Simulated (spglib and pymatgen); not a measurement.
**Eu(BIr)4: a form to analyse**

```cif
data_B8Eu2Ir8
_chemical_formula_sum 'Eu2 B8 Ir8'
_space_group_name_H-M_alt 'P42/n :1'
_space_group_IT_number 86
_space_group_name_Hall 'P 4n -1n'
_cell_length_a 7.67329
_cell_length_b 7.67329
_cell_length_c 3.96717
_cell_angle_alpha 90.000
_cell_angle_beta 90.000
_cell_angle_gamma 90.000
loop_
_space_group_symop_operation_xyz
  'x, y, z'
  '-y+1/2, x+1/2, z+1/2'
  '-x, -y, z'
  'y+1/2, -x+1/2, z+1/2'
  '-x+1/2, -y+1/2, -z+1/2'
  'y, -x, -z'
  'x+1/2, y+1/2, -z+1/2'
  '-y, x, -z'
loop_
_atom_site_label
_atom_site_type_symbol
_atom_site_symmetry_multiplicity
_atom_site_Wyckoff_symbol
_atom_site_fract_x
_atom_site_fract_y
_atom_site_fract_z
_atom_site_occupancy
Eu1 Eu 2 a 0.00000 0.00000 0.00000 1
B1 B 8 g 0.22138 0.65754 0.10708 1
Ir1 Ir 8 g 0.15612 0.38945 0.10697 1
```

List the strongest reflections for Mo Kα radiation (λ = 0.71073 Å).

Simulated powder pattern, Mo Kα, λ = 0.71073 Å (kinematic, ideal powder, no thermal factors, no anomalous dispersion; the 30 strongest lines at most, above 1 %, up to 2θ = 45°):

```
2θ (°)  d (Å)  I/Imax (%)          hkl
------  -----  ----------  -----------
7.51    5.426          18        (110)
12.74   3.202          19        (111)
14.81   2.758         4.7        (201)
15.74   2.595         100  (121)+(211)
16.84   2.427          61  (310)+(130)
18.26   2.239          26        (221)
19.77   2.070          13  (131)+(311)
21.33   1.920          24        (102)
21.35   1.918          11        (400)
21.85   1.875          17  (321)+(231)
23.91   1.716          14  (240)+(420)
26.21   1.567          17        (302)
26.76   1.536         5.9  (312)+(132)
27.32   1.505         5.1  (510)+(150)
28.35   1.451         4.0  (232)+(322)
28.75   1.431          21  (431)+(501)
29.26   1.407         5.5  (151)+(511)
30.36   1.357          16  (412)+(142)
30.38   1.356         7.1        (440)
30.73   1.341         9.8  (251)+(521)
33.06   1.249         6.0  (531)+(351)
34.05   1.214          15  (342)+(502)
34.39   1.202         5.0  (161)+(611)
34.79   1.189         8.8        (223)
35.64   1.161         5.0  (133)+(313)
37.73   1.099         7.2  (631)+(361)
38.23   1.085         4.5  (710)+(170)
43.76   0.954         5.1  (561)+(651)
44.79   0.933         4.7  (533)+(353)
44.89   0.931         6.0  (722)+(272)
```

Coordinates from mp-20578 of the Materials Project (computed, not measured). (spglib and pymatgen; tolerance 0.01 Å.)
